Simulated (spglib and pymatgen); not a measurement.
Space group P2₁/m (No. 11); a = 5.634 Å, b = 6.894 Å, c = 9.523 Å, α = 90.00°, β = 90.09°, γ = 90.00°

| atom | site | symmetry | x | y | z |
|---|---|---|---|---|---|
| K | 2e | m | 0.2536 | 0.2500 | 0.9302 |
| K | 4f | 1 | 0.2456 | 0.5109 | 0.2958 |
| Ni | 2e | m | 0.7443 | 0.2500 | 0.3473 |
| P | 2e | m | 0.2429 | 0.2500 | 0.5800 |
| C | 2e | m | 0.7530 | 0.2500 | 0.0829 |
| O | 2e | m | 0.2438 | 0.7500 | 0.0523 |
| O | 2e | m | 0.5539 | 0.2500 | 0.1541 |
| O | 2e | m | 0.9492 | 0.2500 | 0.1576 |
| O | 2e | m | 0.0024 | 0.2500 | 0.4991 |
| O | 2e | m | 0.4524 | 0.2500 | 0.4748 |
| O | 4f | 1 | 0.2562 | 0.0669 | 0.6761 |

**Question.** Which lines does a powder of this crystal give with Cu Kα radiation (λ = 1.54184 Å)?

**Answer.** Simulated powder pattern, Cu Kα, λ = 1.54184 Å (kinematic, ideal powder, no thermal factors, no anomalous dispersion; the 30 strongest lines at most, above 1 %, up to 2θ = 90°):

| 2θ (°) | d (Å) | I/Imax (%) | hkl |
|---|---|---|---|
| 9.29 | 9.523 | 100 | (001) |
| 15.87 | 5.584 | 23 | (011) |
| 18.28 | 4.852 | 17 | (-1 0 1) |
| 18.31 | 4.846 | 16 | (101) |
| 25.85 | 3.447 | 53 | (020) |
| 27.75 | 3.215 | 18 | (112) |
| 28.11 | 3.174 | 30 | (003) |
| 31.76 | 2.817 | 87 | (200) |
| 31.85 | 2.810 | 81 | (-1 2 1) |
| 31.86 | 2.809 | 79 | (121) |
| 32.06 | 2.792 | 69 | (022) |
| 32.35 | 2.767 | 31 | (-1 0 3) |
| 32.39 | 2.764 | 27 | (103) |
| 35.88 | 2.503 | 14 | (-1 2 2) |
| 35.91 | 2.501 | 11 | (122) |
| 39.37 | 2.289 | 13 | (-2 1 2) |
| 40.38 | 2.234 | 16 | (031) |
| 42.89 | 2.109 | 39 | (-2 0 3) |
| 42.96 | 2.105 | 35 | (203) |
| 45.73 | 1.984 | 9.6 | (-2 2 2) |
| 45.77 | 1.982 | 13 | (222) |
| 46.35 | 1.959 | 9.7 | (024) |
| 49.66 | 1.836 | 17 | (015) |
| 53.14 | 1.723 | 31 | (040) |
| 55.04 | 1.668 | 11 | (-2 3 2) |
| 56.66 | 1.625 | 10 | (321) |
| 63.25 | 1.470 | 14 | (240) |
| 63.43 | 1.466 | 10 | (035) |
| 66.37 | 1.409 | 15 | (400) |
| 89.96 | 1.091 | 9.6 | (440) |

Coordinates from mp-754510 of the Materials Project (computed, not measured). By spglib and pymatgen, symprec 0.01 Å.
